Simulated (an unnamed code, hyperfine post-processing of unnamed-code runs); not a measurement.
# Fermi-contact shifts in RbGdO2

How far does Gd shift the 87Rb and 17O resonances of RbGdO2 at 298 K?

Method: DFT, PBEsol+U, plane-wave PAW, default files (PAW set soft_2), collinear spin, scalar-relativistic, in the unnamed code.

Most raw output is cut from this account.

### 1. Set-up

Symmetry: R-3m, No. 166, trigonal system. The conventional cell has a = 3.548 Å, b = 3.548 Å, c = 19.580 Å, α = 90.00°, β = 90.00°, γ = 120.00°. Nearest to Gd lie 6 O at 2.35 Å. Rb has 6 O at 2.94 Å nearest. Nearest to O lie 3 Gd at 2.35 Å and 3 Rb at 2.94 Å. Farther neighbours and most contacts between anions are not listed.

The cell is an entry of the Crystallography Open Database; it need not be the form that is stable at ambient conditions. The run's cell holds 8 atoms, a multiple of the primitive cell, so that one ion can be reversed against another. The atoms were relaxed beforehand at this level of theory at fixed cell, with all moments parallel.

### 2. All moments parallel

With all Gd moments parallel, the spin density at each nucleus is that of the fully magnetised paramagnet. A Hubbard U holds the open shell closer to the ion than the plain functional does, which changes how much spin reaches the ligands.

input.yaml reads:

```yaml
crystal:
  lattice:
    - [-3.548, 6.14531626, 0.0]
    - [-3.548, 0.0, 0.0]
    - [-1.774, 1.02421938, 6.52666667]
  atoms:
    - { symbol: Gd, position: [0.25, 0.5, 0.5], spin: 7.0 }
    - { symbol: Gd, position: [0.75, 0.5, 0.5], spin: 7.0 }
    - { symbol: Rb, position: [0.0, 0.0, 0.0] }
    - { symbol: Rb, position: [0.5, 0.0, 0.0] }
    - { symbol: O, position: [0.1129651012, 0.2259335703, 0.3222026569] }
    - { symbol: O, position: [0.6129651012, 0.2259335703, 0.3222026569] }
    - { symbol: O, position: [0.3870348988, 0.7740664297, 0.6777973431] }
    - { symbol: O, position: [0.8870348988, 0.7740664297, 0.6777973431] }
magnetization:
  spin_polarized: true
kpoints:
  mp_grid: { grid: [7, 7, 7] }
scf:
  lower_state_search: "off"
  occupations: { method: fermi_dirac, width: 0.02 }
hamiltonian:
  xc: pbesol
  hubbard: [{ species: Gd, l: f, u_eff: 8 }]
output:
  efg:
    contact_densities: true
    quadrupole_moments_barn: { Gd: 1.27, Rb: 0.1335, O: -0.02558 }
  forces: false
  write_density: true
  write_potential: true
  elf: true
  volumetric_format: npy
```

Run with:

```sh
> dft run input.yaml --threads 4 --pin off --max-ram 8192MiB --backend cpu --events-out ev --progress --plain --runs-dir out
```

Wall time 54 s (4 threads of Arm Neoverse V1, shared host); peak memory 1.5 GiB; 3.3 min of CPU time.

The cell holds 14.00 μB on 2 Gd, so S = 3.50. The contact field is B = (2μ₀/3) μB ρ_s, 7.769 T for 1 e/Å³, and A_iso = γB/(2πS) sums over all ions. The valence part leaves out the polarisation of the shells that the files keep in the core (H has none; for Li and Na most or all inner electrons count as valence):

| site | atom | atoms in cell | links to Gd | field (T) | valence part (T) | A_iso (MHz) |
| --- | --- | --- | --- | --- | --- | --- |
| Rb | 3 | 2 | 12 Gd through links of 93° (12) and 164° (6) | 0.162 | 0.162 | 0.648 |
| O | 5 | 4 | bonded to 3 Gd at 2.35 Å | -1.18 | -1.66 | 1.95 |

Spin density in the ac plane at fractional y = 0.000, with atoms of Rb within 0.2 Å of it.

Ten even steps from '0' (-5.32 × 1e-3 e/Å³) to '9' (4.64 × 1e-3 e/Å³), each cell a mean:
```
55555555555555555555
55555555555555555555
55555555555555555555
55555555555555555555
55555444455555544445
66655311456665531145
77776400367777640036
88888754678888875467
99999998999999999899
99999999999999999999
88777899998877789999
76324677877632467787
65201466666520146666
55433455555543345555
55544555555554455555
55555555555555555555
55555555555555555555
55555555555555555555
55555555555555555555
```
Columns run along a (7.1 Å), rows up along c (6.8 Å). Atoms in or near the plane, at fractional coordinates: Rb at (0.00, 0.00), Rb at (0.50, 0.00).

### 3. One ion reversed at a time

Above the ordering point the moments are not free: their couplings set the Weiss constant, which scales every shift. Reversing one ion measures these couplings, and shows at once how much of each shift that ion sends.

Changes to input.yaml since step 2:

```diff
@@ -6,4 +6,4 @@
   atoms:
-    - { symbol: Gd, position: [0.25, 0.5, 0.5], spin: 7.0 }
-    - { symbol: Gd, position: [0.75, 0.5, 0.5], spin: 7.0 }
+    - { symbol: Gd, position: [0.25, 0.5, 0.5], spin: -6.9 }
+    - { symbol: Gd, position: [0.75, 0.5, 0.5], spin: 6.9 }
     - { symbol: Rb, position: [0.0, 0.0, 0.0] }
@@ -29,5 +29 @@
   forces: false
-  write_density: true
-  write_potential: true
-  elf: true
-  volumetric_format: npy
```

Wall time 25 s (4 threads); peak memory 1.5 GiB.

The parallel state has -27144.0847 eV at zero smearing. Each flip reverses one ion with all its periodic images. It gives an energy and, by half the change of the contact field, the share of that set of ions in each shift at 298 K (ppm; atoms of one site can get unlike shares):

```csv
atom reversed,energy (eV),change (meV),Rb,O
Gd1,-27144.0869,-2.2,549,-5350 / -2640
```

In mean-field theory Θ = ΔE (S + 1) / (6 S k_B): Θ = -6 K. Couplings between an ion and its own images are missing, and in this cell images lie no farther than 1.2 times the shortest distance between magnetic ions, so couplings that may matter are lost and this Θ is not relied on. Θ = 0 is used for the shifts.

### 4. Cost against result

Spin transfer to the ligands hangs on how far the functional delocalises the open shell, so other levels show how much the fields depend on it.

Contact fields (T) with all moments parallel; times on 4 threads of Arm Neoverse V1, shared host. PBE0 ran on a 5×5×5 mesh, against 7×7×7 for the first row. Each level takes the cutoff that its files ask for.

```
            level  moment (μB)   time     Rb      O
PBEsol +U Gd 8 eV        14.00   54 s  0.162  -1.18
           r2SCAN        14.00   81 s  0.272  -1.33
   LDA +U Gd 6 eV        14.00   38 s  0.171  -1.14
             PBE0        14.00  4 min  0.166  -1.01
```

### 5. Shifts at temperature

The shift is δ = B · g μB (S + 1) / (3 k_B (T − Θ)) with g = 2; at 298 K and Θ = 0 K one tesla gives 6762 ppm. The anisotropy is a sum over point dipoles on the Gd ions, scaled alike; on atoms bound to Gd, spin in their own p shell adds an anisotropy that this leaves out.

| site | nucleus | δ_iso (ppm) | reduced anisotropy (ppm) | asymmetry |
| --- | --- | --- | --- | --- |
| Rb | 87Rb | 1100 | 4790 | 0.00 |
| O | 17O | -8000 | -3920 | 0.00 |

The reduced anisotropy is δ_zz − δ_iso, with zz the principal value farthest from δ_iso. The flips give a small Θ, as is common among 4f⁷ ions.

87Rb MAS at 7.05 T (98.6 MHz), 60 kHz, 298 K; contact and dipolar shift alone, no orbital or quadrupolar part; lines under 1.5 % of the strongest are left out. Lines of the NMR spectrum (strongest = 100):

| position (ppm) | label | intensity |
| --- | --- | --- |
| -2554.8 | Rb -6 | 2.5 |
| -1946.1 | Rb -5 | 10 |
| -1337.4 | Rb -4 | 45 |
| -728.7 | Rb -3 | 100 |
| -120.0 | Rb -2 | 75 |
| 488.7 | Rb -1 | 49 |
| 1097.4 | Rb centre | 13 |
| 1706.1 | Rb +1 | 37 |
| 2314.9 | Rb +2 | 42 |
| 2923.6 | Rb +3 | 11 |
| 3532.3 | Rb +4 | 33 |
| 4141.0 | Rb +5 | 29 |
| 4749.7 | Rb +6 | 25 |
| 5358.4 | Rb +7 | 13 |
| 5967.1 | Rb +8 | 6.1 |
| 6575.8 | Rb +9 | 2.1 |

17O MAS at 7.05 T (40.7 MHz), 60 kHz, 298 K; contact and dipolar shift alone, no orbital or quadrupolar part; lines under 1.5 % of the strongest are left out. Lines of the NMR spectrum (strongest = 100):

| position (ppm) | label | intensity |
| --- | --- | --- |
| -12417.6 | O -3 | 5.8 |
| -10943.7 | O -2 | 30 |
| -9469.8 | O -1 | 37 |
| -7995.9 | O centre | 100 |
| -6522.0 | O +1 | 89 |
| -5048.1 | O +2 | 12 |
| -3574.2 | O +3 | 1.6 |

### 6. A run that failed

One trial run was spoilt on purpose (an unknown element).

Changes to input.yaml since step 3:

```diff
@@ -6,4 +6,4 @@
   atoms:
-    - { symbol: Gd, position: [0.25, 0.5, 0.5], spin: -6.9 }
-    - { symbol: Gd, position: [0.75, 0.5, 0.5], spin: 6.9 }
+    - { symbol: GDx, position: [0.25, 0.5, 0.5], spin: 7.0 }
+    - { symbol: Gd, position: [0.75, 0.5, 0.5], spin: 7.0 }
     - { symbol: Rb, position: [0.0, 0.0, 0.0] }
@@ -21,2 +21,3 @@
   occupations: { method: fermi_dirac, width: 0.02 }
+  max_iter: 100
 hamiltonian:
@@ -28,2 +29,2 @@
     quadrupole_moments_barn: { Gd: 1.27, Rb: 0.1335, O: -0.02558 }
-  forces: false
+  forces: true
```

It took 0.02 s on 4 threads; peak memory 0.02 GiB.

The program refused it. It gives no fields.

### 7. Results

| Item | Value |
| --- | --- |
| spin of Gd | 3.50 |
| Weiss constant, mean field (rough, not used) | -6 K |
| 87Rb contact shift at 298 K, Θ = 0 K | 1100 ppm |
| 17O contact shift at 298 K, Θ = 0 K | -8000 ppm |

In words: At 298 K the Gd moments shift 87Rb on Rb by 1100 ppm and 17O on O by -8000 ppm, scaled with a pure Curie law. No measured Weiss constant is at hand, and the one from single flips is too rough to scale with, so the shifts are given for a pure Curie law; each 30 K of Θ would move them by about 10 %. Over the levels shown that keep the moment, the field at Rb runs from 0.162 T (PBEsol +U Gd 8 eV) to 0.272 T (r2SCAN). 1 further run of this session (trial settings, or flips that did not finish) is not shown. All this holds only well above the ordering temperature and the strongest exchange, neither of which is computed. The orbital (chemical) shift and the pseudocontact shift from g anisotropy are not included. The contact density that the log prints at Gd itself is not to be used: it has the opposite sign to measured fields of 4f⁷ ions. Fields at its neighbours can be tens of per cent off. For anions bound to the magnetic ion the point-dipole anisotropy lacks the spin in their own p orbitals, and their lines are broad and relax fast. On O total and valence fields differ by over a quarter of the total (by up to 0.40 times the total); that core part hangs on the functional and on the program's treatment of the cores, and where it exceeds the total neither size nor sign of the shift is settled. The dipole sum is for a spherical crystallite; bulk susceptibility, which broadens real lines, and quadrupolar couplings are left out.

[Logs are printed without paths, hosts, clocks, repeated set-up lines and the standing remarks that a program may print on its own settings, such as how far it seeks lower states.]

[Hosts, paths, dates, database ids (printed as entryN), source tags and the programs' standing remarks are cut or masked in the printed files.]
